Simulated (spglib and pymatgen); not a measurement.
# Ho₃Mg structure problem

This cell was written in a non-standard basis with a shifted origin.

```
CELL_PARAMETERS angstrom
      3.55622     0.00000     9.24898
      3.55622     0.00000     0.00000
      3.55622     3.55622     9.24898
ATOMIC_POSITIONS crystal
  Ho 0.88180 0.89712 0.62218
  Ho 0.41142 0.36750 0.62218
  Ho 0.64661 0.13231 0.12218
  Mg 0.14661 0.63231 0.12218
```

Q: Find the space group, the conventional cell and the occupied Wyckoff positions.

A: Tetragonal, point group 4/mmm, Pearson symbol tP4; the primitive cell holds 4 atoms. Sites, in one of the equivalent choices of origin:

Space group P4/mmm (No. 123); a = b = 3.556 Å, c = 9.249 Å, α = β = γ = 90.00°

| atom | site | symmetry | x | y | z |
|---|---|---|---|---|---|
| Ho | 2h | 4mm | 0.5000 | 0.5000 | 0.2352 |
| Ho | 1b | 4/mmm | 0.0000 | 0.0000 | 0.5000 |
| Mg | 1a | 4/mmm | 0.0000 | 0.0000 | 0.0000 |

Structure: Materials Project mp-1224013, relaxed with DFT. By spglib and pymatgen, symprec 0.01 Å.
